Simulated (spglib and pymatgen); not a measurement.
# SrPrMgRuO$_{6}$ in Pc

Space group Pc (No. 7); a = 5.6019 Å, b = 5.6784 Å, c = 9.6914 Å, α = γ = 90.00°, β = 125.14°

```json
[
 {"atom": "Sr", "site": "2a", "symmetry": "1", "x": "0.2448", "y": "0.2202", "z": "0.7492"},
 {"atom": "Pr", "site": "2a", "symmetry": "1", "x": "0.7615", "y": "0.2991", "z": "0.2489"},
 {"atom": "Mg", "site": "2a", "symmetry": "1", "x": "0.4997", "y": "0.2436", "z": "0.4990"},
 {"atom": "Ru", "site": "2a", "symmetry": "1", "x": "0.0001", "y": "0.2476", "z": "0.0003"},
 {"atom": "O", "site": "2a", "symmetry": "1", "x": "0.3312", "y": "0.2368", "z": "0.2437"},
 {"atom": "O", "site": "2a", "symmetry": "1", "x": "0.6933", "y": "0.7273", "z": "0.2563"},
 {"atom": "O", "site": "2a", "symmetry": "1", "x": "0.7581", "y": "0.0489", "z": "0.0436"},
 {"atom": "O", "site": "2a", "symmetry": "1", "x": "0.2347", "y": "0.5330", "z": "0.4636"},
 {"atom": "O", "site": "2a", "symmetry": "1", "x": "0.1537", "y": "0.0365", "z": "0.4565"},
 {"atom": "O", "site": "2a", "symmetry": "1", "x": "0.8230", "y": "0.5217", "z": "0.0390"}
]
```

Question: Decompose the zone-centre vibrations into irreducible representations and say which are IR or Raman active.

Answer: Point group m, 20 atoms in the primitive cell, 60 modes. Γ = 30A' + 30A''. Acoustic: 2A' + A''. IR active: 28A' + 29A''. Raman active: 28A' + 29A''. Silent: none. (Labels as in phonopy's character tables, standard setting.)

Question: Which tensor components does the point group allow?

Answer: 
- Point group = m
- Centre of inversion = no
- Chiral (Sohncke) group = no
- Spontaneous polarisation = allowed, components x, z
- Dielectric tensor = 4 independent; non-zero ε11, ε22, ε33, ε13
- Piezoelectric tensor = 10 independent; non-zero d11, d12, d13, d15, d24, d26, d31, d32, d33, d35
- Elastic tensor = 13 independent; non-zero C11, C12, C13, C15, C22, C23, C25, C33, C35, C44, C46, C55, C66

(Cartesian frame: b along y, a along x; Voigt indices.)

Coordinates from mp-1218058 of the Materials Project (computed, not measured). By spglib and pymatgen, symprec 0.01 Å.
